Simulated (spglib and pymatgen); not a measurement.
## MoW₂(SeS₂)₂: one structure

Space group P-6m2 (No. 187); a = 3.225 Å, b = 3.225 Å, c = 29.465 Å, α = 90.00°, β = 90.00°, γ = 120.00°

```json
[
 {"atom": "Mo", "site": "1e", "symmetry": "-6m2", "x": "0.6667", "y": "0.3333", "z": "0.0000"},
 {"atom": "W", "site": "2h", "symmetry": "3m.", "x": "0.3333", "y": "0.6667", "z": "0.2313"},
 {"atom": "Se", "site": "2h", "symmetry": "3m.", "x": "0.3333", "y": "0.6667", "z": "0.0573"},
 {"atom": "S", "site": "2i", "symmetry": "3m.", "x": "0.6667", "y": "0.3333", "z": "0.2838"},
 {"atom": "S", "site": "2i", "symmetry": "3m.", "x": "0.6667", "y": "0.3333", "z": "0.1788"}
]
```

### Question
Which reflections appear in the electron diffraction pattern down [101]?

### Answer
one of each Friedel pair, out to 0.95 1/Å (kinematic intensities, thin crystal, no double diffraction; above 0.5 % of the strongest):

```json
[
 {"hkl": "010", "g (1/Å)": "0.358", "d (Å)": "2.793", "I (%)": "100"},
 {"hkl": "1 0 -1", "g (1/Å)": "0.360", "d (Å)": "2.781", "I (%)": "17"},
 {"hkl": "1 -1 -1", "g (1/Å)": "0.360", "d (Å)": "2.781", "I (%)": "17"},
 {"hkl": "1 1 -1", "g (1/Å)": "0.621", "d (Å)": "1.610", "I (%)": "23"},
 {"hkl": "1 -2 -1", "g (1/Å)": "0.621", "d (Å)": "1.610", "I (%)": "23"},
 {"hkl": "2 -1 -2", "g (1/Å)": "0.624", "d (Å)": "1.603", "I (%)": "10"},
 {"hkl": "020", "g (1/Å)": "0.716", "d (Å)": "1.396", "I (%)": "27"},
 {"hkl": "2 0 -2", "g (1/Å)": "0.719", "d (Å)": "1.390", "I (%)": "3.4"},
 {"hkl": "2 -2 -2", "g (1/Å)": "0.719", "d (Å)": "1.390", "I (%)": "3.4"},
 {"hkl": "1 2 -1", "g (1/Å)": "0.948", "d (Å)": "1.055", "I (%)": "2.4"},
 {"hkl": "1 -3 -1", "g (1/Å)": "0.948", "d (Å)": "1.055", "I (%)": "2.4"},
 {"hkl": "2 1 -2", "g (1/Å)": "0.950", "d (Å)": "1.053", "I (%)": "2.1"},
 {"hkl": "2 -3 -2", "g (1/Å)": "0.950", "d (Å)": "1.053", "I (%)": "2.1"},
 {"hkl": "3 -1 -3", "g (1/Å)": "0.953", "d (Å)": "1.050", "I (%)": "0.6"},
 {"hkl": "3 -2 -3", "g (1/Å)": "0.953", "d (Å)": "1.050", "I (%)": "0.6"}
]
```

Structure: Materials Project mp-1025663, relaxed with DFT. Analysis: spglib and pymatgen, 0.01 Å.
